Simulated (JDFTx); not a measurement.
An input for JDFTx (a modified build) (SrCd(100), CANDLE, water, 0.5 M NaF; bohr, hartree) and the course of its log:

```
lattice \
  7.6262354403 0.0000000000 0.0000000000 \
  0.0000000000 7.6262354403 0.0000000000 \
  0.0000000000 0.0000000000 37.7945224925
coords-type Lattice
ion Cd 0.0000000000 0.0000000000 0.0000000000 0
ion Sr 0.5000000000 0.5000000000 -0.0994484660 0
ion Sr 0.5000000000 0.5000000000 0.0994484660 0
ion-species pseudo/cd_pbe_v1.upf
ion-species pseudo/sr_pbe_v1.upf
elec-cutoff 20 100
elec-ex-corr gga-PBE
coulomb-interaction Slab 001
coulomb-truncation-embed 0 0 0
kpoint-folding 6 6 1
elec-smearing Fermi 0.01
elec-n-bands 25
target-mu -0.041894
electronic-scf nIterations 100 energyDiffThreshold 1e-07
fluid LinearPCM
pcm-variant CANDLE
fluid-solvent H2O
fluid-cation Na+ 0.5
fluid-anion F- 0.5
fluid-minimize nIterations 400 knormThreshold 1e-12
wavefunction read f0.wfns
elec-initial-eigenvals f0.eigenvals
elec-initial-fillings read f0.fillings
fluid-initial-state f0.fluidState
dump-name f0_u0.$VAR
dump End State Ecomponents EigStats BandEigs Forces ElecDensity IonicPositions Fillings Kpoints Dtot FluidDebug BoundCharge FluidDensity
```

```
[one cycle in 5 is shown, and the last three; fluid-solver lines are left out]
	FillingsUpdate:  mu: -0.041894000  nElectrons: 34.765531
SCF: Cycle:  0   G: -107.411076429111048   dG: +2.064e-01   |Residual|: 8.695e-02   |deigs|: 1.001e-06
	FillingsUpdate:  mu: -0.041894000  nElectrons: 44.109711
SCF: Cycle:  5   G: -97.439180951551037   dG: +9.231e+00   |Residual|: 4.476e-01   |deigs|: 5.871e-02
	FillingsUpdate:  mu: -0.041894000  nElectrons: 41.235531
SCF: Cycle: 10   G: -102.374729923820468   dG: -4.534e-01   |Residual|: 3.306e-01   |deigs|: 2.595e-03
	FillingsUpdate:  mu: -0.041894000  nElectrons: 32.663024
SCF: Cycle: 15   G: -107.616930572884826   dG: -1.702e-02   |Residual|: 3.886e-02   |deigs|: 1.120e-02
	FillingsUpdate:  mu: -0.041894000  nElectrons: 39.839864
SCF: Cycle: 20   G: -103.685053587960638   dG: +3.704e+00   |Residual|: 2.828e-01   |deigs|: 4.034e-02
	FillingsUpdate:  mu: -0.041894000  nElectrons: 35.004109
SCF: Cycle: 25   G: -107.247695496902651   dG: -5.334e+00   |Residual|: 1.095e-01   |deigs|: 4.745e-02
	FillingsUpdate:  mu: -0.041894000  nElectrons: 32.898015
SCF: Cycle: 30   G: -107.622709172877947   dG: -7.498e-03   |Residual|: 3.802e-02   |deigs|: 3.099e-03
	FillingsUpdate:  mu: -0.041894000  nElectrons: 40.281992
SCF: Cycle: 35   G: -103.397113281195274   dG: +2.779e+00   |Residual|: 3.131e-01   |deigs|: 2.237e-02
	FillingsUpdate:  mu: -0.041894000  nElectrons: 39.325685
SCF: Cycle: 40   G: -104.546133976631836   dG: +6.635e-01   |Residual|: 2.735e-01   |deigs|: 4.183e-03
	FillingsUpdate:  mu: -0.041894000  nElectrons: 37.438885
SCF: Cycle: 45   G: -106.093578925541209   dG: -3.002e-03   |Residual|: 1.967e-01   |deigs|: 5.983e-03
	FillingsUpdate:  mu: -0.041894000  nElectrons: 37.737687
SCF: Cycle: 50   G: -105.853286212041397   dG: +1.092e+00   |Residual|: 2.098e-01   |deigs|: 1.495e-02
	FillingsUpdate:  mu: -0.041894000  nElectrons: 32.249519
SCF: Cycle: 55   G: -107.615034438111934   dG: -4.790e-02   |Residual|: 3.270e-02   |deigs|: 1.796e-02
	FillingsUpdate:  mu: -0.041894000  nElectrons: 32.164641
SCF: Cycle: 60   G: -107.613917900910110   dG: -1.944e-03   |Residual|: 2.908e-02   |deigs|: 2.825e-03
	FillingsUpdate:  mu: -0.041894000  nElectrons: 31.773788
SCF: Cycle: 65   G: -107.594425188147667   dG: +3.753e-02   |Residual|: 1.824e-02   |deigs|: 1.517e-02
	FillingsUpdate:  mu: -0.041894000  nElectrons: 32.213644
SCF: Cycle: 70   G: -107.618232907108904   dG: +3.792e-03   |Residual|: 1.155e-02   |deigs|: 1.130e-03
	FillingsUpdate:  mu: -0.041894000  nElectrons: 32.128825
SCF: Cycle: 75   G: -107.616999952511534   dG: +8.477e-04   |Residual|: 9.954e-03   |deigs|: 1.397e-03
	FillingsUpdate:  mu: -0.041894000  nElectrons: 32.351111
SCF: Cycle: 80   G: -107.615667025607948   dG: +2.018e-03   |Residual|: 1.929e-02   |deigs|: 1.336e-03
	FillingsUpdate:  mu: -0.041894000  nElectrons: 31.907849
SCF: Cycle: 85   G: -107.610118208652722   dG: -1.313e-05   |Residual|: 7.676e-03   |deigs|: 8.019e-04
	FillingsUpdate:  mu: -0.041894000  nElectrons: 31.909315
SCF: Cycle: 90   G: -107.611500210044383   dG: -5.361e-04   |Residual|: 6.617e-03   |deigs|: 4.752e-04
	FillingsUpdate:  mu: -0.041894000  nElectrons: 31.395125
SCF: Cycle: 95   G: -107.599802923468303   dG: -4.355e-02   |Residual|: 8.141e-03   |deigs|: 5.500e-03
	FillingsUpdate:  mu: -0.041894000  nElectrons: 31.301742
SCF: Cycle: 97   G: -107.571177229393783   dG: -6.473e-03   |Residual|: 1.848e-02   |deigs|: 1.708e-03
	FillingsUpdate:  mu: -0.041894000  nElectrons: 31.237217
SCF: Cycle: 98   G: -107.573101853054098   dG: -1.925e-03   |Residual|: 1.780e-02   |deigs|: 1.443e-03
	FillingsUpdate:  mu: -0.041894000  nElectrons: 31.259348
SCF: Cycle: 99   G: -107.576802695885220   dG: -3.701e-03   |Residual|: 1.679e-02   |deigs|: 4.472e-04
SCF: None of the convergence criteria satisfied after 100 iterations.
IonicMinimize: Iter:   0  G: -107.576802695885220  |grad|_K:  0.000e+00
IonicMinimize: Converged (|grad|_K<1.000000e-04).
```

This run gave no converged result. The electronic loop ended without meeting its threshold, so the last energy, electron count and forces aren't results.
